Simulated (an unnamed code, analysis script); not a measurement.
# Energy of a turned moment in VS2, part 2 of 2

Aim: the energy that it costs to turn one moment of VS2 against the others.

unnamed code; LDA with U = 3.2 eV on V d, PAW set soft_2 (files made for PBE).

So far. Step 2 (Two spin channels first): The run ends in an opposed order with unequal moments, with a net moment of -0.118 μB a cell. Only this order was typed. Step 3 (Denser mesh): The run ends antiferromagnetic, with a net moment of 0 μB a cell, against -0.118 μB on the first mesh.

### 4. Turned states in one run

Level of this step: unnamed-code DFT on spinors, a batch of states with constrained moment directions; LDA+U, PAW default (unnamed code).

A canted state is in general not stationary, so a lock holds the direction of each moment by a field that the run finds for itself, with a floor under its size so that it cannot collapse. One batch solves all states on one mesh, so that their energies can be subtracted.

The input counts atoms from 0. Atom 1 (V) is the turned one, and with it all its lattice images.

The runs on spinors take the mesh 13×7×4.

input.yaml

```yaml
crystal:
  lattice:
    - [3.2645132234, 0.0, 0.0]
    - [3.2645083728, 5.6543492318, 0.0]
    - [0.3728303126, 1.2786148785, 11.1801483656]
  atoms:
    - { symbol: V, position: [0.5, 0.0, 0.5], spin: 1.24, spin_axis: [0.0, 0.0, 1.0] }
    - { symbol: V, position: [0.5, 0.5, 0.5], spin: 1.24, spin_axis: [0.0, 0.0, -1.0] }
    - { symbol: S, position: [0.84759941, 0.1378266, 0.62743471] }
    - { symbol: S, position: [0.84759941, 0.6378266, 0.62743471] }
    - { symbol: S, position: [0.15240059, 0.3621734, 0.37256529] }
    - { symbol: S, position: [0.15240059, 0.8621734, 0.37256529] }
kpoints:
  mp_grid: { grid: [13, 7, 4] }
hamiltonian:
  xc: lda
  hubbard: { sites: [{ species: V, l: d, u_eff: 3.2 }] }
scf:
  occupations: { method: fermi_dirac, width: 0.05 }
  max_iter: 120
  convergence: { dr2_threshold: 1.0e-08 }
basis:
  ecutwfc: 420.0
magnetization:
  noncollinear: true
magnetic_configurations:
  lock: { kind: ray, floor_fraction: 0.5 }
  seed: rotate
  angular_fan: { site: 1, rotation_axis: [0, 1, 0], angles_deg: [0, 30, 90, 180] }
checkpoint:
  read: start
```

Launch:

```sh
dft run input.yaml --threads 4 --pin off --max-ram 8192MiB --backend cpu --events-out ev --progress --plain --runs-dir out
```

Numbers of over 12 decimals in the logs are rounded to 6 here.

The log of the run:

```text
Warning: checkpoint.read: spin treatment differs: saved collinear, current noncollinear; the saved charge density seeds this run and the saved magnetisation is carried along the axis that this deck's starting moments share; the saved density holds an absolute magnetisation of 3.2e0 μB; saved orbitals are not carried; the saved PAW projector densities are carried along that axis; the saved DFT+U occupations are carried along that axis
[...]
davidson cushion auto → on  (block headroom 12 < Hubbard manifold empty extent 14; pin scf.eigensolver.cushion to override)
Crystal: 6 atoms, lattice volume = 206.371 Å³
Basis set: ecut = 420 eV, 4053 PW (Γ)
Bands: 62, of which v1, the nominal top of the filled ones, is band 50 counted from 1 (49 counted from 0)
Symmetry: 2 space group operations
k-points: 183 of 364
[...]
SCF iter  43: F=-9197.381438 eV  HF=-9197.381438 eV  |F-HF|=3.87e-10  |Δ(HF+E_count)|=   1.29e-8  Δρ=9.81e-7  dr2=5.41e-10  dr2_m=4.56e-10  ethr=1.20e-11  |M|=3.79e-6 ∫|m|=3.20e0 μB  |m|>n=2.2e-3 m-floor=0.0e0 τ_xc=3.1e-31  ⟨swp⟩=4.9  Hψ=38275  notcnv=0
SCF 1 converged in 43 iterations: F = -9197.381438 eV  dr2 = 5.41e-10
[...]
── magnetic configuration reference member: converged ──
── magnetic configuration member 1/4: fan1.0 ──
[...]
eigensolver tolerance schedule: the retry pair's looser diagonalisation over-reported the residual by 13095.65 of it (diagonalisation noise at an unbounded share of the residual, at the tolerance the schedule requests for it); recorded, not acted on — ethr = c·dr2/N_el stays at c = 1.0e-1
[...]
SCF 1 converged in 8 iterations: F = -9197.381438 eV  dr2 = 9.61e-9
[...]
── member 1 fan1.0: converged ──
── magnetic configuration member 2/4: fan1.30 ──
[...]
SCF 1 converged in 23 iterations: F = -9197.380289 eV  dr2 = 5.19e-9
── member 2 fan1.30: converged ──
── magnetic configuration member 3/4: fan1.90 ──
[...]
SCF 1 converged in 36 iterations: F = -9197.378411 eV  dr2 = 5.81e-9
── member 3 fan1.90: converged ──
── magnetic configuration member 4/4: fan1.180 ──
Symmetry: 4 space group operations
k-points: 183 of 364 (irreducible under 2 space group operations)
[...]
SCF 1 converged in 27 iterations: F = -9197.417438 eV  dr2 = 3.69e-9
── member 4 fan1.180: converged ──
SCF converged after 43 iterations
Stability not checked: this state was not tested for a lower state beside it, because a magnetisation constraint still acts at the end of the SCF (magnetization_constraint; see scf.lower_state_search)
the SCF stalled and took plain linear mixing steps on an emptied history, begun at iteration 17 of the SCF that gives the result (linear_mixing_starts; scf.mixing.restart: auto)
Magnetization: |M| = 0.0000 μB,  M = (+0.0000, +0.0000, -0.0000) μB
Absolute magnetization: 3.1992 μB (∫|m|, with the PAW one-centre terms)
  site 0: m = (+0.0000, +0.0000, +1.2449) μB, |m| = 1.2449 μB  (R = 0.97 Å)
  site 1: m = (-0.0000, -0.0000, -1.2449) μB, |m| = 1.2449 μB  (R = 0.97 Å)
  site 2: m = (-0.0000, +0.0000, -0.0355) μB, |m| = 0.0355 μB  (R = 0.97 Å)
  site 3: m = (+0.0000, -0.0000, +0.0355) μB, |m| = 0.0355 μB  (R = 0.97 Å)
  site 4: m = (+0.0000, -0.0000, +0.0355) μB, |m| = 0.0355 μB  (R = 0.97 Å)
  site 5: m = (-0.0000, +0.0000, -0.0355) μB, |m| = 0.0355 μB  (R = 0.97 Å)
--- Magnetisation constraints (ε_frz = 1.0e-4 eV) ---
  site  kind           target                      achieved (μB)             |Δ|max (μB)  g (eV/μB)                     λ_eff  esc  ok   flags
  0     per_site_axis  ê (+0.000, +0.000, +1.000)  (+0.000, +0.000, +1.245)  1.12e-15     (+1.9e-15, +2.2e-15, +0.0e0)  1.000  0    yes
  1     per_site_axis  ê (+0.000, +0.000, -1.000)  (-0.000, -0.000, -1.245)  5.12e-16     (-1.7e-16, -1.0e-15, +0.0e0)  1.000  0    yes
Free energy (F): -9197.381438 eV
[...]
Internal energy: -9197.363996 eV  (E = F + TS)
E sigma→0 (E₀):  -9197.372717 eV
Entropy (-TS):   -0.017442 eV (-2.907 meV/atom)
Fermi energy:    1.229843 eV
[...]
--- Hubbard shell moments (per corrected site; Tr N, ν in electrons; μ in μ_B) ---
  shell 0: Tr N=3.7240  μ_S=(+0.0000, +0.0000, +1.5208)  μ_L=(-0.0000, +0.0000, -0.0000)  μ=(-0.0000, +0.0000, +1.5208)  ν=0.0000 along (+0.000, +0.000, +1.000)
  shell 1: Tr N=3.7241  μ_S=(-0.0000, -0.0000, -1.5208)  μ_L=(+0.0000, -0.0000, +0.0000)  μ=(+0.0000, -0.0000, -1.5208)  ν=0.0000 along (+0.000, -0.000, -1.000)
--- Band table (eV; the first three rows and the last of 183) ---
  k-point 0: bands = [... 46 lower, 0.6394, 0.6394, 1.7548, 1.7548, 1.7567, 1.7567, 1.8565, 1.8565, ... 8 higher]
  k-point 1: bands = [... 46 lower, 0.6394, 0.6394, 1.7548, 1.7548, 1.7567, 1.7567, 1.8572, 1.8573, ... 8 higher]
  k-point 2: bands = [... 46 lower, 0.6394, 0.6394, 1.7548, 1.7548, 1.7567, 1.7567, 1.8579, 1.8580, ... 8 higher]
  k-point 182: bands = [... 46 lower, -0.0194, -0.0194, 0.5226, 0.5226, 0.8760, 0.8760, 2.4259, 2.4259, ... 8 higher]
Occupation matrices written to <dir>
--- Magnetic configurations: 4 members + reference (common group order 2, 183 k-points under it; ray lock λ = 1 eV/μ_B², moment radius default, seed rotate, symmetry detected) ---
  F: the free energy, without the constraint's penalty, at the texture the member reached; Δ(F+E_count)@target: (F + electron-count term + first-order target correction) against the reference's — the energy at the target texture, the difference a fit consumes
  member                      status             F (eV) Δ(F+E_count)@target (meV)  max|Δm| μB  max|g| eV/μB  outer  esc   |G|
  reference                converged      -9197.3814381                    +0.000    1.12e-15      2.25e-15      0    0     2
  fan1.0                   converged      -9197.3814381                    +0.000    9.75e-16      1.95e-15      0    0     2
  fan1.30                  converged      -9197.3802892                    +1.159     1.58e-3       3.16e-3      0    0     2
[...]
fan1.180                 converged      -9197.4174377                   -36.000    8.96e-17      1.79e-16      0    0     4
  no lower state was looked for behind 5 of the runs: none is made under a magnetisation constraint held to the close
```

Wall time 20 min (4 threads of Intel Xeon 6975P-C (Granite Rapids), shared host); peak memory 3.9 GiB; 77 min of CPU time.

The batch gives an energy and a set of moments for each member that converges.

### 5. Reading the batch

All numbers here come from the batch. Energies are free energies plus the run's first-order correction to the targets, less the reference.

| angle (°) | energy (meV a cell) | turned moment (μB) |
| --- | --- | --- |
| 0 | 0.00 | 1.245 |
| 30 | 1.16 | 1.242 |
| 90 | 3.11 | 1.220 |
| 180 | -36.00 | 1.215 |

### 6. Results

| Item | Value |
| --- | --- |
| energy at 180° | -36.0 meV a cell |
| turned moment | 1.24 μB at 0°, 1.22 μB at 180° |

In words: Turning by 180° lowers the energy by 36.0 meV, so the antiferromagnetic reference is not the lowest state. The turned moment keeps its size within 2.4 %. A bilinear and a biquadratic term do not describe the curve, so no constants are given. Spin–orbit coupling is switched off, and couplings of the turned atom to its own lattice images don't enter, since these turn with it. The state has partly filled levels, and there a U can create or enlarge moments. Energies are free energies at a smearing of 0.05 eV, and with partly filled levels differences shift, at times strongly, as the smearing goes to zero.

[Logs and program files are shortened in this print: banners, set-up blocks, solver, clock and traceback lines can be left out without a mark of their own.]

[Logs are printed without paths, hosts, clocks, repeated set-up lines and the standing remarks that a program may print on its own settings, such as how far it seeks lower states.]

[Hosts, paths, dates, database ids (printed as entryN), source tags and the programs' standing remarks are cut or masked in the printed files.]
